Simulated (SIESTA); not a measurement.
A user runs SIESTA on CdTe (I-4m2, 2 atoms in the cell) and asks whether the run is sound. The aim is a self-consistent single point with DFT, GGA PBEsol, numerical atomic orbitals DZP, PseudoDojo PBEsol standard norm-conserving potentials (rewritten from UPF to PSML).

Cell that was meant: a = 4.5207 Å, b = 4.5207 Å, c = 4.5207 Å, α = 97.02°, β = 97.02°, γ = 139.07°.

Part of the input:

```
XC.authors                   PBEsol
PAO.BasisSize                DZP
PAO.EnergyShift              0.005 Ry
PAO.SplitNorm                0.001
PAO.SplitTailNorm            false
MeshCutoff                   300 Ry
%block kgrid.MonkhorstPack
   14   0   0  0.0
```

Log, with long lists cut:

```
reinit: Reading from file input.fdf

reinit: System Name: CdTe
reinit: System Label: CdTe

   [... lines left out ...]

outcell: Cell vector modules (Ang)   :    4.520705    4.520705    4.520705
outcell: Cell angles (23,13,12) (deg):     97.0205     97.0205    139.0737
outcell: Cell volume (Ang**3)        :     56.7035
new_DM -- step:     1
Initializing Density Matrix...

Attempting to read DM from file... Failed...
DM filled with atomic data:

InitMesh: MESH = 48 x 48 x 64 = 147456
InitMesh: Mesh cutoff (required, used) =   300.000   354.967 Ry

stepf: Methfessel-Paxton step function
       Using Hermite-Gauss polynomials of order  0
        iscf     Eharris(eV)        E_KS(eV)     FreeEng(eV)     dDmax    Ef(eV) dHmax(eV)
   scf:    1    -7607.636353    -7611.503032    -7611.533213 18.035363 -2.806550  9.023153
   scf:    2    -7613.457066    -7612.653361    -7612.683458  5.484419 -2.817411  3.735631
   scf:    3    -7612.938477    -7612.831432    -7612.859032  1.434500 -2.936456  0.932928
   scf:    4    -7612.851259    -7612.844541    -7612.873014  0.569085 -3.053334  0.249334
   scf:    5    -7612.844483    -7612.844944    -7612.873828  0.215604 -3.056414  0.051952
   [... 11 lines left out ...]
   scf:   17    -7612.845272    -7612.845272    -7612.874007  0.000020 -3.062975  0.000049
   scf:   18    -7612.845272    -7612.845272    -7612.874007  0.000015 -3.062985  0.000038
   scf:   19    -7612.845272    -7612.845272    -7612.874007  0.000012 -3.062991  0.000029
   scf:   20    -7612.845272    -7612.845272    -7612.874007  0.000009 -3.062997  0.000022
SCF Convergence by DM+H criterion
max |DM_out - DM_in|         :     0.0000091092
max |H_out - H_in|      (eV) :     0.0000223810
SCF cycle converged after 20 iterations

Using DM_out to compute the final energy and forces

siesta: E_KS(eV) =            -7612.8453

siesta: E_KS - E_eggbox =     -7612.8453

siesta: Atomic forces (eV/Ang):
     1    0.000182   -0.000182    0.000000
     2   -0.000870    0.000870    0.000000
   Tot   -0.000688    0.000688    0.000000
   Max    0.000870
   Res    0.000513    sqrt( Sum f_i^2 / 3N )
   Max    0.000870    constrained

Stress tensor Voigt[x,y,z,yz,xz,xy] (kbar):       45.71       45.71       21.88        0.06        0.06        0.31
(Free)E + p*V (eV/cell)    -7614.2105
Target enthalpy (eV/cell)    -7612.8740

   [... lines left out ...]
siesta: FreeEng =     -7612.874007
   [... lines left out ...]
siesta:     0.000191    0.028527    0.000035
siesta:     0.000035    0.000035    0.013654

siesta: Cell volume =         56.703537 Ang**3

siesta: Pressure (static):
siesta:                Solid            Molecule  Units
siesta:          -0.00025671         -0.00025681  Ry/Bohr**3
siesta:          -0.02356967         -0.02357893  eV/Ang**3
siesta:         -37.76277630        -37.77760302  kBar
```

Task: Is this run sound? If not, what is wrong?

Result: The run is not sound. The fault is a split norm that is too small. The second zeta is cut where the first orbital's tail holds this norm, and too small a value may not be reachable. To fix it, use the usual split norm. The run converged in 20 iterations without an error; against the sound input the free energy goes up by 47.1 meV/atom, the pressure goes from -3.38 to -3.78 GPa and the largest force moves little (0.000 to 0.001 eV/Å). The full log also holds: “* WARNING: effective split_norm is quite small. Orbitals will be very similar.”.

An input that runs soundly differs in these lines (not the only fix; some lines may just follow from the change or write a value another way):
```diff
-PAO.SplitNorm                0.001
-PAO.SplitTailNorm            false
```

With that input, the run converged in 14 iterations: free energy E − TS -7612.9682 eV; Fermi level (on the code's own zero) -3.09 eV; pressure -3.38 GPa (DFT, GGA PBEsol, numerical atomic orbitals DZP, PseudoDojo PBEsol standard norm-conserving potentials (rewritten from UPF to PSML)).

On the sound input: the starting cell comes from a database of computed structures (which also holds hypothetical and non-ambient phases and stackings), without a prior relaxation at this level. Its lattice was rescaled by a random factor within 2.5 % of one. Values carry the incompleteness of an atom-centred basis. With a pressure of about -3 GPa the cell is away from its equilibrium volume at this level. The run gives no clean gap (levels at the Fermi energy touch, overlap or are partly filled at this smearing), which alone does not show that the compound is a metal.
